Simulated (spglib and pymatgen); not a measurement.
Film: DyFeSi, P4/nmm, origin choice 1 (No. 129), a = b = 4.0392 Å, c = 6.3844 Å, α = β = γ = 90.00°.

Substrate: Cu, Fm-3m (No. 225), a = b = c = 3.5774 Å, α = β = γ = 90.00°; face (110).

Task: How well do low-index faces of DyFeSi match Cu (110)? Give a small common cell within about 3 % in length and 1 % in angle.

Result: One answer among several that fit: lattice matching after Zur and McGill, cells up to 250 Å², about 3 % in length and 1 % in angle, strain as put on the film; geometry alone, chemistry at the interface ignored.

```csv
film face,film meshes,substrate meshes,area (Å²),side 1 (Å),side 2 (Å),angle (°),strain 1 (%),strain 2 (%)
(001),10,18,162.9,8.76,18.59,90.0,-3.0,+2.9
(100),6,18,162.9,12.39,13.14,90.0,+2.3,+2.9
(110),3,12,108.6,6.20,17.53,90.0,-2.9,+2.3
(101),7,23,208.1,10.73,19.43,86.5,-3.0,+0.3
```

Cu: The structure is the DFT-relaxed one (GGA, GGA+U or r2SCAN) of Materials Project entry mp-30.

Structure: Materials Project mp-22698, relaxed with DFT. (spglib and pymatgen; tolerance 0.01 Å.)
